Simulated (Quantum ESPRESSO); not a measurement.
**Worked example: self-consistent single point of Ca2Ir3Al9 (P1, 28 atoms in the cell) in Quantum ESPRESSO**

Computed with LDA (PZ), GBRV 1.5 ultrasoft (LDA) pseudopotentials (plane waves; Quantum ESPRESSO 7.5).

Input as run:

```fortran
&control
    calculation = 'scf'
    prefix = 'run'
    outdir = './out'
    pseudo_dir = './'
    tprnfor = .true.
    tstress = .true.
/
&system
    ibrav = 0
    nat = 28
    ntyp = 3
    ecutwfc = 40
    ecutrho = 320
    occupations = 'smearing'
    smearing = 'marzari-vanderbilt'
    degauss = 0.0073499
/
&electrons
    conv_thr = 1.0d-9
    mixing_beta = 0.5
/
ATOMIC_SPECIES
Ca    40.0780  ca_lda_v1.uspp.F.UPF
Ir   192.2170  ir_lda_v1.2.uspp.F.UPF
Al    26.9815  al_lda_v1.uspp.F.UPF
CELL_PARAMETERS angstrom
   6.47750000    -3.79170000     0.00000000
   6.47750000     3.79170000     0.00000000
   0.00000000     0.00000000     9.61750000
ATOMIC_POSITIONS bohr
Ca    8.36270002    4.75865945    4.53612238
Ca   16.25888244   -4.76389010   13.63041274
Ca    8.32024926   -4.82220111   13.64246240
Ca   16.23964005    4.79106083    4.57176246
Ir    8.10503326   -0.00677835   -0.10128616
Ir   16.40993269    0.01817114    9.10045149
Ir   16.40966339   -0.00063054   -0.00258077
Ir    8.03029154   -0.03542512    9.09516273
Ir   -0.02838619    0.00549577   -0.07407902
Ir   -0.05321033    0.00651324    9.08380371
Al   16.36743297   -4.72865128    1.30550645
Al    8.13941739    4.73344485   10.40388605
Al   16.26914014    4.78578718   16.93685244
Al    8.15164585   -4.79947286    7.87816581
Al    8.15763155    4.79787500   16.94799338
Al   16.27434244   -4.76173336    7.77886067
Al    8.18301877   -4.71525939    1.24304089
Al   16.30357324    4.73310092   10.33060671
Al   14.78089124   -0.81378889    4.60498534
Al    9.61545008    0.81646154   13.60711311
Al   14.89481544    0.78947711   13.60075205
Al    9.63116714   -0.82991792    4.54486429
Al   12.22393121   -2.36866780    9.94051051
Al   12.29175694    2.39722142    0.81844960
Al   12.19798093    2.34472145    8.24756133
Al   12.24508314   -2.35468118   17.31402662
Al   12.25507156   -5.29300264    4.55167970
Al   12.22110361    5.31609632   13.64346199
K_POINTS automatic
3 3 2  0 0 0
```

Output, abridged:

```
     G-vector sticks info
     --------------------
     sticks:   dense  smooth     PW     G-vecs:    dense   smooth      PW
     Sum        4473    2233    619               308315   109017   15973

     bravais-lattice index     =            0
     lattice parameter (alat)  =      14.1836  a.u.
     unit-cell volume          =    3188.0871 (a.u.)^3
     number of atoms/cell      =           28
     number of atomic types    =            3
     number of electrons       =       184.00
     number of Kohn-Sham states=          110
     kinetic-energy cutoff     =      40.0000  Ry
     charge density cutoff     =     320.0000  Ry
     scf convergence threshold =      1.0E-09
     mixing beta               =       0.5000
     number of iterations used =            8  plain     mixing
     Exchange-correlation= SLA  PZ   NOGX NOGC
                           (   1   1   0   0   0   0   0)

     crystal axes: (cart. coord. in units of alat)
               a(1) = (   0.863015  -0.505178   0.000000 )
               a(2) = (   0.863015   0.505178   0.000000 )
               a(3) = (   0.000000   0.000000   1.281366 )

     reciprocal axes: (cart. coord. in units 2 pi/alat)
               b(1) = (  0.579364 -0.989749  0.000000 )
               b(2) = (  0.579364  0.989749 -0.000000 )
               b(3) = ( -0.000000  0.000000  0.780417 )

     ./ca_lda_v1.uspp.F.UPF
     Pseudo is Ultrasoft + core correction, Zval = 10.0
     Using radial grid of  845 points,  6 beta functions with:
     Q(r) pseudized with  8 coefficients,  rinner =    1.500   1.500   1.500
                                                       1.500   1.500

     ./ir_lda_v1.2.uspp.F.UPF
     Pseudo is Ultrasoft + core correction, Zval = 15.0
     Using radial grid of  983 points,  7 beta functions with:
     Q(r) pseudized with  8 coefficients,  rinner =    1.400   1.400   1.400
                                                       1.400   1.400

   [... lines left out ...]

     number of k points=    10  Marzari-Vanderbilt smearing, width (Ry)=  0.0073
                       cart. coord. in units 2pi/alat
        k(    1) = (   0.0000000   0.0000000   0.0000000), wk =   0.1111111
        k(    2) = (   0.0000000   0.0000000  -0.3902087), wk =   0.1111111
        k(    3) = (   0.1931214   0.3299164   0.0000000), wk =   0.2222222
        k(    4) = (   0.1931214   0.3299164  -0.3902087), wk =   0.2222222
        k(    5) = (   0.3862429   0.0000000   0.0000000), wk =   0.2222222
        k(    6) = (   0.3862429   0.0000000  -0.3902087), wk =   0.2222222
        k(    7) = (  -0.0000000  -0.6598328   0.0000000), wk =   0.2222222
        k(    8) = (  -0.0000000  -0.6598328  -0.3902087), wk =   0.2222222
        k(    9) = (  -0.1931214   0.3299164   0.0000000), wk =   0.2222222
        k(   10) = (  -0.1931214   0.3299164   0.3902087), wk =   0.2222222

     Dense  grid:   308315 G-vectors     FFT dimensions: (  81,  81, 108)

     Smooth grid:   109017 G-vectors     FFT dimensions: (  60,  60,  75)

     Initial potential from superposition of free atoms

     starting charge     180.9415, renormalised to     184.0000

     negative rho (up, down):  2.159E+00 0.000E+00
     Self-consistent Calculation

     iteration #  1     ecut=    40.00 Ry     beta= 0.50
     Davidson diagonalization with overlap
     ethr =  1.00E-02,  avg # of iterations =  2.5

     negative rho (up, down):  1.819E+00 0.000E+00

     total energy              =   -1506.99694453 Ry
     estimated scf accuracy    <      10.88129294 Ry

     iteration #  2     ecut=    40.00 Ry     beta= 0.50
     Davidson diagonalization with overlap
     ethr =  5.91E-03,  avg # of iterations =  3.0

     negative rho (up, down):  1.912E+00 0.000E+00

     total energy              =   -1510.08064193 Ry
     estimated scf accuracy    <      17.19956796 Ry

     iteration #  3     ecut=    40.00 Ry     beta= 0.50
     Davidson diagonalization with overlap
     ethr =  5.91E-03,  avg # of iterations =  2.0

     negative rho (up, down):  1.898E+00 0.000E+00

     total energy              =   -1511.93392969 Ry
     estimated scf accuracy    <       0.47689925 Ry

   [... 15 blocks of this kind left out ...]

     iteration # 19     ecut=    40.00 Ry     beta= 0.50
     Davidson diagonalization with overlap
     ethr =  8.44E-12,  avg # of iterations =  1.9

     negative rho (up, down):  1.866E+00 0.000E+00

     total energy              =   -1512.08756584 Ry
     estimated scf accuracy    <          1.9E-09 Ry

     iteration # 20     ecut=    40.00 Ry     beta= 0.50
     Davidson diagonalization with overlap
     ethr =  1.03E-12,  avg # of iterations =  3.8

     negative rho (up, down):  1.866E+00 0.000E+00
     End of self-consistent calculation

          k = 0.0000 0.0000 0.0000 ( 13643 PWs)   bands (ev):

   -38.0992 -38.0794 -38.0791 -38.0678 -38.0651 -38.0577 -38.0523 -38.0475
   -38.0403 -38.0376 -38.0107 -38.0092 -37.9962 -37.9922 -37.9843 -37.9836
   -37.9520 -37.9348 -29.3599 -29.3374 -29.3246 -29.3030 -10.7169 -10.7115
   -10.7028 -10.6930 -10.6869 -10.6833 -10.6768 -10.6698 -10.6652 -10.6589
   -10.6536 -10.6347   0.5298   1.6496   2.5063   3.6740   3.6942   3.9846
     4.2536   4.2856   4.6285   4.6915   4.7865   5.0080   5.0357   5.0605
     5.2935   5.3662   5.8581   6.0755   6.2498   6.4525   6.4733   6.4880
     6.5458   6.5555   6.6684   6.8584   6.9756   7.0072   7.0405   7.0827
     7.3971   7.4461   7.6339   7.8618   7.8908   7.9230   7.9683   8.0087
     8.0727   8.1379   8.2300   8.2414   8.2914   8.3794   8.5183   8.5658
     8.6595   8.7462   8.8976   9.3264   9.7242   9.9134  10.0820  10.2318
    10.3433  10.5192  10.7948  10.8801  11.0409  12.0138  12.3904  12.4202
    12.4641  12.5053  12.5214  12.6462  12.6764  12.7013  12.8056  13.0213
    13.2438  13.2849  13.3312  13.3454  13.4803  13.6372

          k = 0.0000 0.0000-0.3902 ( 13656 PWs)   bands (ev):

   -38.0992 -38.0794 -38.0791 -38.0678 -38.0652 -38.0577 -38.0523 -38.0475
   -38.0403 -38.0376 -38.0107 -38.0092 -37.9962 -37.9921 -37.9843 -37.9836
   -37.9520 -37.9348 -29.3599 -29.3374 -29.3246 -29.3030 -10.7169 -10.7110
   -10.7028 -10.6929 -10.6865 -10.6834 -10.6769 -10.6704 -10.6653 -10.6589
   -10.6537 -10.6347   0.9004   0.9248   3.4597   3.5145   3.8915   3.9078
     3.9702   3.9972   4.7797   4.8116   4.8369   4.8472   4.9556   4.9838
     4.9898   4.9937   6.2810   6.3005   6.4262   6.4358   6.4514   6.4595
     6.6679   6.6834   6.7902   6.8214   6.8991   6.9160   7.0460   7.0612
     7.2339   7.2847   7.6098   7.6421   7.7854   7.8126   7.9988   8.0142
     8.2260   8.2565   8.3624   8.3766   8.4325   8.4701   8.5087   8.5349
     9.0865   9.0876   9.1357   9.1571   9.5057   9.6186   9.9088   9.9634
     9.9935  10.0311  11.3337  11.3464  11.4388  11.4599  11.6237  11.6406
   [... lines left out ...]
     the Fermi energy is    10.4924 ev
!    total energy              =   -1512.08756584 Ry
   [... lines left out ...]

     negative rho (up, down):  1.866E+00 0.000E+00

     Forces acting on atoms (cartesian axes, Ry/au):

     atom    1 type  1   force =    -0.00706714    0.00548919    0.00315114
     atom    2 type  1   force =    -0.00797534   -0.00534433    0.00092171
     atom    3 type  1   force =    -0.00360694    0.00678884    0.00047638
     atom    4 type  1   force =    -0.00494550   -0.00265578   -0.00187250
     atom    5 type  2   force =    -0.01194909    0.00340197    0.01964704
     atom    6 type  2   force =     0.00140354   -0.01034103   -0.00240903
   [... 17 lines left out ...]
     atom   24 type  3   force =    -0.00841573   -0.00262946    0.00125162
     atom   25 type  3   force =     0.00351188    0.00766605    0.00034056
     atom   26 type  3   force =     0.00443973   -0.00408791   -0.00063445
     atom   27 type  3   force =    -0.00318686   -0.00564168   -0.00561486
     atom   28 type  3   force =     0.00432949    0.00015278   -0.00789478

     Total force =     0.053142     Total SCF correction =     0.000053

     negative rho (up, down):  1.866E+00 0.000E+00
          total   stress  (Ry/bohr**3)                   (kbar)     P=      -42.66
  -0.00027238   0.00000030  -0.00001570          -40.07        0.04       -2.31
   0.00000030  -0.00029741  -0.00000646            0.04      -43.75       -0.95
  -0.00001570  -0.00000646  -0.00030013           -2.31       -0.95      -44.15

   JOB DONE.
```

The run converged in 20 iterations.

The starting cell comes from a database of published, mostly measured structures (it also holds non-ambient and calculated ones), without a prior relaxation at this level. Its atoms were displaced at random from the sites of space group no. 63. Spin polarisation is off. With a pressure of about -4 GPa the cell is away from its equilibrium volume at this level.

Cost on one core of a shared machine: roughly 10 min.
